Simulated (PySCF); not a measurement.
Gas-phase reaction: Si2H6 + SiCl4 → 3 SiH2Cl + Cl

Computed with PySCF and rigid-rotor harmonic-oscillator thermochemistry at 1 bar. † marks an energy on the PBE0/def2-TZVP geometry and frequencies; other levels use their own. CCSD(T) freezes the core. Open shells (unrestricted): SiH2Cl (multiplicity 2), Cl (multiplicity 2); the rest are closed-shell singlets. Spin-orbit splitting is ignored; it lowers the true energy and changes the entropy of Cl. SiH2Cl: computed as isolated molecules; such fragments, hydroxides, amides, oligomers or adducts are transient or little studied in the gas. CCSD(T) isn't extrapolated to the basis-set limit.

ωB97X-V/def2-TZVP† gives ΔH°(298 K) = 802 kJ.

What do PBE0/def2-TZVP, CCSD(T)/def2-SVP†, CCSD(T)/def2-TZVPP† give?

PBE0/def2-TZVP: 759 kJ; CCSD(T)/def2-SVP†: 739 kJ; CCSD(T)/def2-TZVPP†: 773 kJ. For scale, ΔH°(298 K) is 802 kJ at this level, 807 kJ at ωB97M-V/def2-TZVP†, and runs from 550 to 873 kJ over the 19 levels computed.
